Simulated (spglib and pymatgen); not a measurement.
Space group Imma (No. 74); a = 7.412 Å, b = 7.481 Å, c = 10.560 Å, α = β = γ = 90.00°

```
atom  site  symmetry       x       y       z
----  ----  --------  ------  ------  ------
Rb      4e       mm2  0.0000  0.7500  0.1261
Nb      4b     2/m..  0.0000  0.0000  0.5000
W       4c     .2/m.  0.2500  0.2500  0.2500
O       4e       mm2  0.0000  0.2500  0.1910
O       4e       mm2  0.0000  0.2500  0.5637
O      16j         1  0.3096  0.0675  0.1272
```

### Question
Which lines does a powder of this crystal give with Cu Kα radiation (λ = 1.54184 Å)?

### Answer
Simulated powder pattern, Cu Kα, λ = 1.54184 Å (kinematic, ideal powder, no thermal factors, no anomalous dispersion; the 30 strongest lines at most, above 1 %, up to 2θ = 90°):

```
2θ (°)  I/Imax (%)    hkl
------  ----------  -----
14.51           86  (011)
14.60           16  (101)
16.79           10  (002)
23.79           16  (020)
23.87           13  (112)
28.01           50  (013)
28.03           41  (121)
28.06           21  (103)
28.17          100  (211)
29.26           56  (022)
29.45           55  (202)
34.06          7.7  (220)
44.53           22  (033)
44.58           10  (015)
44.63           20  (231)
44.82           11  (303)
48.69           13  (040)
48.86           55  (224)
49.17           14  (400)
57.16          8.2  (035)
57.54           15  (413)
57.91          8.5  (026)
57.93           17  (242)
58.01          8.2  (206)
58.25           17  (422)
68.18          9.1  (251)
68.29          8.8  (217)
68.49          9.1  (433)
68.52          7.1  (415)
71.70          8.5  (440)
```

Coordinates from mp-1219587 of the Materials Project (computed, not measured). (spglib and pymatgen; tolerance 0.01 Å.)
